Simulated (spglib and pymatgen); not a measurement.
Film: Sc2BC2, I4/mmm (No. 139), a = b = 3.3402 Å, c = 10.6694 Å, α = β = γ = 90.00°.

Substrate: CaF2, Fm-3m (No. 225), a = b = c = 5.5160 Å, α = β = γ = 90.00°; face (111).

How well do low-index faces of Sc2BC2 match CaF2 (111)? Give a small common cell within about 3 % in length and 1 % in angle.

This is not unique; one that fits is lattice matching after Zur and McGill, cells up to 250 Å², about 3 % in length and 1 % in angle, strain as put on the film; geometry alone, chemistry at the interface ignored.

```json
[
 {"film face": "(001)", "film meshes": "6", "substrate meshes": "5", "area (Å²)": "65.9", "side 1 (Å)": "6.76", "side 2 (Å)": "10.32", "angle (°)": "70.9", "strain 1 (%)": "+1.1", "strain 2 (%)": "-2.3"},
 {"film face": "(100)", "film meshes": "4", "substrate meshes": "11", "area (Å²)": "144.9", "side 1 (Å)": "6.76", "side 2 (Å)": "21.72", "angle (°)": "81.1", "strain 1 (%)": "+1.1", "strain 2 (%)": "+0.5"},
 {"film face": "(110)", "film meshes": "8", "substrate meshes": "15", "area (Å²)": "197.6", "side 1 (Å)": "11.70", "side 2 (Å)": "17.00", "angle (°)": "83.4", "strain 1 (%)": "+0.3", "strain 2 (%)": "-2.1"},
 {"film face": "(101)", "film meshes": "12", "substrate meshes": "17", "area (Å²)": "224.0", "side 1 (Å)": "6.76", "side 2 (Å)": "33.33", "angle (°)": "84.2", "strain 1 (%)": "+1.1", "strain 2 (%)": "-1.1"}
]
```

CaF2: The structure is the DFT-relaxed one (GGA, GGA+U or r2SCAN) of Materials Project entry mp-2741.

Coordinates from mp-10343 of the Materials Project (computed, not measured). Worked out with spglib and pymatgen to 0.01 Å.
